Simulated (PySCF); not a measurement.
Gas-phase reaction: GeCl4 + GeH2Cl2 → 2 GeCl2 + 2 HCl

Method: PySCF energies plus ideal-gas RRHO corrections (1 bar). † marks an energy on the PBE0/def2-TZVP geometry and frequencies; other levels use their own. CCSD(T) freezes the core. 6-31G* has spherical d functions here. All species are closed-shell singlets. Ge: all electrons, no relativistic terms. CCSD(T) isn't extrapolated to the basis-set limit.

| level | ΔH°(298 K), kJ |
|---|---|
| BLYP/def2-TZVP† | 98 |
| CCSD(T)/def2-SVP† | [?] |
| HF/6-31G* | 222 |
| HF/def2-TZVP† | 223 |
| PBE/def2-SVP | [?] |
| ωB97M-V/def2-TZVP† | [?] |

**Question.** What belongs in the gaps?

**Answer.** 
- CCSD(T)/def2-SVP†, ΔH°(298 K), kJ: 228
- PBE/def2-SVP, ΔH°(298 K), kJ: 183
- ωB97M-V/def2-TZVP†, ΔH°(298 K), kJ: 206
